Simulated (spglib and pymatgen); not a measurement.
Film: RbSnCl3, R3c, hexagonal axes (No. 161), a = b = 7.9917 Å, c = 19.0392 Å, α = β = 90.00°, γ = 120.00°.

Substrate: AlN, P6₃mc (No. 186), a = b = 3.1286 Å, c = 5.0170 Å, α = β = 90.00°, γ = 120.00°; face (100).

Q: How well do low-index faces of RbSnCl3 match AlN (100)? Give a small common cell within about 3 % in length and 1 % in angle.

A: Several could match; the one computed here: lattice matching after Zur and McGill, cells up to 250 Å², about 3 % in length and 1 % in angle, strain as put on the film; geometry alone, chemistry at the interface ignored.

| film face | film meshes | substrate meshes | area (Å²) | side 1 (Å) | side 2 (Å) | angle (°) | strain 1 (%) | strain 2 (%) |
|---|---|---|---|---|---|---|---|---|
| (001) | 4 | 14 | 219.7 | 13.48 | 16.30 | 89.3 | -2.6 | +2.0 |
| (100) | none | – | – | – | – | – | – | – |
| (110) | none | – | – | – | – | – | – | – |
| (012) | none | – | – | – | – | – | – | – |

AlN: Structure: Materials Project mp-661, relaxed with DFT.

Coordinates from mp-998611 of the Materials Project (computed, not measured). Analysis: spglib and pymatgen, 0.01 Å.
